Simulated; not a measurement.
# Transmission past a defect: armchair graphene nanoribbon (N = 4, H edges), Pt in place of one C, part 2 of 5

What does the defect do to the conductance?

DFT PBE, plane waves, PAW; relaxation of a wire's period (the session's first sound run).

So far. Step 2 (Relaxation of atoms and period): The cell's length comes to 4.324 Å with spin left out.

## (3) The perfect wire

This step: DFT PBE, plane waves, PAW; channels and complex bands of a perfect wire.

At the relaxed period the Bloch states of the perfect wire are found at each energy: those that move forward count the open channels, and those that decay describe how a disturbance dies away inside the wire itself. An energy step of 0.05 eV is too coarse for the program's thermal average, and saves time.

File input.yaml:

```yaml
crystal:
  lattice:
    - [12.543, 0.0, 0.0]
    - [0.0, 7.0, 0.0]
    - [0.0, 0.0, 4.3239214408]
  atoms:
    - { symbol: C, position: [0.354757898, 0.5, 0.008257472] }
    - { symbol: C, position: [0.548978842, 0.5, 0.999325095] }
    - { symbol: C, position: [0.354757898, 0.5, 0.325075861] }
    - { symbol: C, position: [0.548978842, 0.5, 0.334008238] }
    - { symbol: H, position: [0.721727157, 0.5, 0.389700584] }
    - { symbol: H, position: [0.27823797, 0.5, 0.44363275] }
    - { symbol: C, position: [0.450986285, 0.5, 0.499325095] }
    - { symbol: C, position: [0.645207229, 0.5, 0.508257472] }
    - { symbol: C, position: [0.450986285, 0.5, 0.834008238] }
    - { symbol: C, position: [0.645207229, 0.5, 0.825075861] }
    - { symbol: H, position: [0.27823797, 0.5, 0.889700584] }
    - { symbol: H, position: [0.721727157, 0.5, 0.94363275] }
kpoints:
  mp_grid: { grid: [1, 1, 19] }
scf:
  occupations: { method: fermi_dirac, width: 0.05 }
hamiltonian:
  xc: pbe
output:
  transmission:
    e_range: [-1.5, 1.5]
    de: 0.05
    kmesh: [1, 1]
    reduced_basis: true
    leads: [[0, 0]]
basis:
  ecutwfc: "340 eV"
```

The run is started by

```
dft run input.yaml --threads 8 --pin off --max-ram 16384MiB --backend cpu --events-out ev --progress --plain --runs-dir out
```

Numbers of over 12 decimals in the logs are rounded to 6 here.

The log of the run:

```text
Warning: basis.ecutwfc = 340 eV is below the records' recommended 420 eV, and the density's cutoff is lower with it unless basis.ecutrho_ratio is high enough to keep the records' density cutoff: compare with a run at a higher cutoff
[...]
Crystal: 12 atoms, lattice volume = 379.645 Å³
Basis set: ecut = 340 eV, 5417 PW (Γ)
Bands: 30, of which v1, the nominal top of the filled ones, is band 18 counted from 1 (17 counted from 0)
Symmetry: 8 space group operations
[...]
k-points: 10 of 19
[...]
SCF iter   1: F=—  HF=-2070.469370 eV  |F-HF|=—  |Δ(HF+E_count)|=         —  Δρ=2.83e-3  dr2=4.79e-2  ethr=1.77e-3  ⟨swp⟩=6.4  Hψ=1631  notcnv=0  defer=16
[...]
SCF iter   6: F=-2070.464839 eV  HF=-2070.464839 eV  |F-HF|=1.64e-8  |Δ(HF+E_count)|=   1.94e-6  Δρ=3.74e-6  dr2=3.16e-8  ethr=2.78e-10  ⟨swp⟩=13.5  Hψ=1790  notcnv=0
SCF 1 converged in 6 iterations: F = -2070.464839 eV  dr2 = 3.16e-8
[...]
transmission: 5 of 30 steps passed
transmission: 10 of 30 steps passed
[...]
transmission: 30 of 30 steps passed
SCF converged after 6 iterations
Free energy (F): -2070.464839 eV
[...]
Internal energy: -2070.464839 eV  (E = F + TS)
E sigma→0 (E₀):  -2070.464839 eV
Fermi energy:    -1.614360 eV
[...]
--- Band table (eV; the first three rows and the last of 10) ---
  k-point 0: bands = [... 14 lower, -5.7490, -5.0872, -3.0160, -2.8574, -0.3943, -0.2800, 1.1237, 1.7328, ... 8 higher]
  k-point 1: bands = [... 14 lower, -5.7583, -5.1234, -3.1399, -2.8863, -0.2695, -0.2586, 1.1445, 1.7549, ... 8 higher]
  k-point 2: bands = [... 14 lower, -5.7964, -5.2282, -3.4511, -2.9710, -0.2353, 0.0881, 1.2070, 1.8203, ... 8 higher]
  k-point 9: bands = [... 14 lower, -6.7426, -6.4083, -4.7454, -4.5047, 0.9105, 1.1977, 2.8373, 3.1873, ... 8 higher]
--- Transmission ---
  basis      : 625 plane waves across, 5 finite elements along
  points     : 1, standing for a mesh of 1 x 1
  energies   : 61 from -1.500000 to 1.500000 eV about the Fermi level, 0.050000 eV apart; the leads are filled to 0.000000 eV, and channels, transmission and decay are at 0.000000 eV
  crystal 0  : C8H4, at the sites [0, 0], period 4.3239 Å: whole cells are its period
    offset         : up to 0.0000 Å between an atom of the period and one for which it stands
    channels       : 0.000000e0 a spin
    conductance    : none, the energies end too early or step too widely for 300 K: set another output.transmission.e_range or a lower de, or, where they end at an eighth of basis.ecutwfc, a higher one
    slowest decay  : 0.1662 /Å at (0.0000, 0.0000)
```

Wall time 17 s (8 threads of Arm Neoverse V1, shared host); peak memory 1.2 GiB.

Numbers from this step:

- channels at the energy nearest the Fermi level, one spin: 0
- slowest decay in the lead at the energy nearest the Fermi level: 0.1662 Å⁻¹
- band gap: 2.463 eV

Table of open channels of the lead, one spin by energy, zero at the Fermi level:

```csv
energy (eV),"open channels of the lead, one spin"
-1.50,2
-1.40,1
-1.35,1
-1.25,0
-1.20,0
-1.10,0
-1.00,0
-0.95,0
-0.85,0
-0.75,0
-0.70,0
-0.60,0
-0.55,0
-0.45,0
-0.35,0
-0.30,0
-0.20,0
-0.10,0
-0.05,0
0.00,0
0.05,0
0.10,0
0.20,0
0.30,0
0.35,0
0.45,0
0.55,0
0.60,0
0.70,0
0.75,0
0.85,0
0.95,0
1.00,0
1.10,0
1.20,0
1.25,1
1.35,2
1.40,2
1.50,2
```

The slowest values at each energy, most degenerate partners merged, listed up to 1.5 1/Å. The Im kz of the slowest decaying states by energy, zero at the Fermi level:

```
energy (eV)  decay 1 (Å⁻¹)  decay 2 (Å⁻¹)  decay 3 (Å⁻¹)  decay 4 (Å⁻¹)
      -1.50          0.460          0.480          0.554          0.878
      -1.35         0.0529          0.469          0.486          0.557
      -1.20         0.0936          0.102          0.478          0.492
      -1.05          0.118          0.200          0.486          0.497
      -0.90          0.135          0.263          0.493          0.501
      -0.75          0.147          0.313          0.499          0.505
      -0.60          0.156          0.358          0.505          0.509
      -0.45          0.162          0.402          0.510          0.512
      -0.30          0.166          0.457          0.514          0.514
      -0.15          0.167          0.512          0.517          0.517
       0.00          0.166          0.504          0.518          0.520
       0.15          0.163          0.494          0.520          0.522
       0.30          0.158          0.481          0.521          0.524
       0.45          0.150          0.466          0.522          0.525
       0.60          0.140          0.448          0.522          0.525
       0.75          0.126          0.426          0.522          0.525
       0.90          0.106          0.399          0.522          0.524
       1.05         0.0787          0.364          0.521          0.523
       1.20         0.0198          0.314          0.520          0.520
       1.35          0.409          0.517          0.519          0.563
       1.50          0.438          0.513          0.518          0.561
```

By hand: a barrier of this wire, of length L, would pass T ∝ exp(−2κL) at this energy; with κ = 0.166 Å⁻¹ one decade takes ln 10 / (2κ) = 6.93 Å.

At the computed energy nearest the Fermi level there are 0 channels a spin; the gap is 2.46 eV.

(Part 2 of 5 ends here.)

[Logs are printed without paths, hosts, clocks, repeated set-up lines and the standing remarks that a program may print on its own settings, such as how far it seeks lower states.]

[Hosts, paths, dates, database ids (printed as entryN), source tags and the programs' standing remarks are cut or masked in the printed files.]
